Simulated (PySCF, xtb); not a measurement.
Sn(OH)3(SiH3) (H₆O₃SiSn), SMILES [OH][Sn]([OH])([OH])[SiH3]. Other conformers were not sampled.

Harmonic wavenumbers (cm⁻¹) from GFN2-xTB run with xtb 6.7.1 at its own minimum, in rising order: 24, 52, 53, 129, 130, 145, 190, 195, 263, 284, 423, 444, 444, 460, 461, 722, 722, 728, 751, 756, 758, 2263, 2283, 2283, 3663, 3665, 3670.

### Question
What does PBE0-D3(BJ)/def2-SVP in PySCF give at its own minimum? (The exact figures need the calculation; the answer reports its results.)

### Answer
58, 77, 77, 129, 129, 179, 204, 204, 297, 319, 495, 495, 619, 628, 628, 829, 837, 837, 849, 926, 926, 2241, 2263, 2263, 3876, 3876, 3877. Paired by order, the mean absolute difference is 85 cm⁻¹ and the zero-point energies are 37.1 and 40.2 kcal/mol.
